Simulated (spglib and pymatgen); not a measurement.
Space group Immm (No. 71); a = 4.329 Å, b = 8.907 Å, c = 16.154 Å, α = β = γ = 90.00°

```csv
atom,site,symmetry,x,y,z
Sm,4g,m2m,0.0000,0.2606,0.0000
Sm,4j,mm2,0.0000,0.5000,0.2063
Ge,4j,mm2,0.5000,0.0000,0.0779
Ge,4i,mm2,0.0000,0.0000,0.4229
Ge,8l,m..,0.0000,0.1545,0.1998
Ir,8l,m..,0.0000,0.2525,0.3540
```

Problem. Generate every atomic position in the conventional cell.

Solution. 32 atoms, in fractional coordinates:

```tsv
atom	x	y	z
Sm	0.0000	0.2606	0.0000
Sm	0.0000	0.7394	0.0000
Sm	0.5000	0.2394	0.5000
Sm	0.5000	0.7606	0.5000
Sm	0.0000	0.5000	0.2063
Sm	0.0000	0.5000	0.7937
Sm	0.5000	0.0000	0.2937
Sm	0.5000	0.0000	0.7063
Ge	0.0000	0.5000	0.4221
Ge	0.0000	0.5000	0.5779
Ge	0.5000	0.0000	0.0779
Ge	0.5000	0.0000	0.9221
Ge	0.0000	0.0000	0.4229
Ge	0.0000	0.0000	0.5771
Ge	0.5000	0.5000	0.0771
Ge	0.5000	0.5000	0.9229
Ge	0.0000	0.1545	0.1998
Ge	0.0000	0.1545	0.8002
Ge	0.0000	0.8455	0.1998
Ge	0.0000	0.8455	0.8002
Ge	0.5000	0.3455	0.3002
Ge	0.5000	0.3455	0.6998
Ge	0.5000	0.6545	0.3002
Ge	0.5000	0.6545	0.6998
Ir	0.0000	0.2525	0.3540
Ir	0.0000	0.2525	0.6460
Ir	0.0000	0.7475	0.3540
Ir	0.0000	0.7475	0.6460
Ir	0.5000	0.2475	0.1460
Ir	0.5000	0.2475	0.8540
Ir	0.5000	0.7525	0.1460
Ir	0.5000	0.7525	0.8540
```

Structure: Materials Project mp-1105662, relaxed with DFT. Worked out with spglib and pymatgen to 0.01 Å.
